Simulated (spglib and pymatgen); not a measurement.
```cif
data_Cu2I2In4Se6
_chemical_formula_sum 'In4 Cu2 Se6 I2'
_space_group_name_H-M_alt 'Cm'
_space_group_IT_number 8
_space_group_name_Hall 'C -2y'
_cell_length_a 14.22374
_cell_length_b 4.18820
_cell_length_c 7.31608
_cell_angle_alpha 90.000
_cell_angle_beta 100.054
_cell_angle_gamma 90.000
loop_
_atom_site_label
_atom_site_type_symbol
_atom_site_symmetry_multiplicity
_atom_site_Wyckoff_symbol
_atom_site_fract_x
_atom_site_fract_y
_atom_site_fract_z
_atom_site_occupancy
In1 In 2 a 0.43253 0.00000 0.81216 1
In2 In 2 a 0.18987 0.00000 0.06300 1
Cu1 Cu 2 a 0.19351 0.50000 0.56234 1
Se1 Se 2 a 0.49719 0.50000 0.01979 1
Se2 Se 2 a 0.25062 0.50000 0.26636 1
Se3 Se 2 a 0.24406 0.00000 0.72904 1
I1 I 2 a 0.00472 0.50000 0.48481 1
```

Problem. Which lines does a powder of this crystal give with Cu Kα radiation (λ = 1.54184 Å)?

Solution. Simulated powder pattern, Cu Kα, λ = 1.54184 Å (kinematic, ideal powder, no thermal factors, no anomalous dispersion; the 30 strongest lines at most, above 1 %, up to 2θ = 90°):

```
2θ (°)  I/Imax (%)        hkl
------  ----------  ---------
12.29          6.5      (001)
19.16          8.9      (201)
22.15           16      (110)
25.44           54      (400)
25.76           51   (-2 0 2)
25.95          100      (111)
28.63          8.7      (310)
32.56          6.4   (-1 1 2)
35.83          9.3   (-3 1 2)
42.30           25   (-6 0 2)
42.50           52      (511)
42.91           48   (-1 1 3)
43.20           25      (020)
50.12           15   (-7 1 1)
50.14          7.4      (602)
50.48           14   (-5 1 3)
50.61           15      (313)
50.69          6.7      (004)
50.80           16      (420)
50.98           15   (-2 2 2)
61.92          7.5      (404)
62.06           16   (-6 2 2)
67.58          6.4      (911)
68.30          5.8      (622)
69.08          6.0      (131)
77.21          8.0  (-11 1 1)
78.07          6.8   (-7 1 5)
78.48          7.5      (424)
78.75          8.2      (531)
79.03          7.8   (-1 3 3)
```

Structure: Materials Project mp-1224181, relaxed with DFT. Worked out with spglib and pymatgen to 0.01 Å.
